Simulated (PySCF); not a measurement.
Gas-phase reaction: 3 AlCH3 + C3H4 (propyne) + 4 NH3 → 3 Al(CH3)2NH2 + NH

Computed with PySCF and rigid-rotor harmonic-oscillator thermochemistry at 1 bar. † marks an energy on the PBE0/def2-TZVP geometry and frequencies; other levels use their own. MP2 and CCSD(T) freeze the core. 6-31G* has spherical d functions here. Open shells (unrestricted): NH (multiplicity 3); the rest are closed-shell singlets. B3LYP is the form with VWN-RPA correlation. AlCH3, Al(CH3)2NH2: computed as isolated molecules; such fragments, hydroxides, amides, oligomers or adducts are transient or little studied in the gas. MP2 isn't extrapolated to the basis-set limit. CCSD(T) isn't extrapolated to the basis-set limit.

```json
[
 {"level": "B3LYP/6-31G*", "ΔH°(298 K), kJ": "___"},
 {"level": "BLYP/def2-TZVP†", "ΔH°(298 K), kJ": "-506"},
 {"level": "CCSD(T)/def2-SVP†", "ΔH°(298 K), kJ": "-584"},
 {"level": "HF/6-31G*", "ΔH°(298 K), kJ": "___"},
 {"level": "MP2/def2-SVP†", "ΔH°(298 K), kJ": "-630"}
]
```

Q: Some entries are withheld; supply them.

A: 
- B3LYP/6-31G*, ΔH°(298 K), kJ: -593
- HF/6-31G*, ΔH°(298 K), kJ: -705
